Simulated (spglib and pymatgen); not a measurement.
Film: BiPdSe, P2₁3 (No. 198), a = b = c = 6.4957 Å, α = β = γ = 90.00°.

Substrate: Cu, Fm-3m (No. 225), a = b = c = 3.5774 Å, α = β = γ = 90.00°; face (111).

Problem. Find a small coincidence cell for low-index faces of BiPdSe on Cu (111), and its misfit.

Solution. This is not unique; one that fits is lattice matching after Zur and McGill, cells up to 250 Å², about 3 % in length and 1 % in angle, strain as put on the film; geometry alone, chemistry at the interface ignored.

```csv
film face,film meshes,substrate meshes,area (Å²),side 1 (Å),side 2 (Å),angle (°),strain 1 (%),strain 2 (%)
(001),4,30,166.3,12.65,13.14,90.0,-2.6,+1.2
(110),4,45,249.4,6.69,37.26,89.3,+3.0,+1.4
(111),1,13,72.0,9.12,9.12,60.0,-0.7,-0.7
(211),2,37,205.0,9.12,22.48,89.1,-0.7,-0.1
```

Cu: Coordinates from mp-30 of the Materials Project (computed, not measured).

Coordinates from mp-1095370 of the Materials Project (computed, not measured). (spglib and pymatgen; tolerance 0.01 Å.)
